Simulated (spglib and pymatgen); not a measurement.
**CrReO4 structure problem**

```
CrReO4
1.0
    4.70621    -2.88918     0.00000
    4.70621     2.88918     0.00000
   -0.18947     0.00000     4.74761
Cr Re O
2 2 8
Direct
  0.23660   0.23660   0.50720
  0.76340   0.76340   0.49280
  0.72180   0.27820   0.00000
  0.27820   0.72180   0.00000
  0.90860   0.90860   0.18340
  0.09140   0.09140   0.81660
  0.61630   0.61630   0.78660
  0.38370   0.38370   0.21340
  0.11620   0.59320   0.70240
  0.88380   0.40680   0.29760
  0.40680   0.88380   0.29760
  0.59320   0.11620   0.70240
```

Task: Compute the reciprocal basis b1, b2, b3 (a_i·b_j = 2π δ_ij).

Result: rows in 1/Å:
```
 0.6675  -1.0874   0.0266
 0.6675   1.0874   0.0266
 0.0000   0.0000   1.3234
```

Zone volume 1.921 Å⁻³.

Task: Reduce the Γ-centred 10×10×10 Monkhorst–Pack mesh by symmetry and time reversal: how many points are left?

Result: 282 of 1000.

Structure: Materials Project mp-31628, relaxed with DFT. (spglib and pymatgen; tolerance 0.01 Å.)
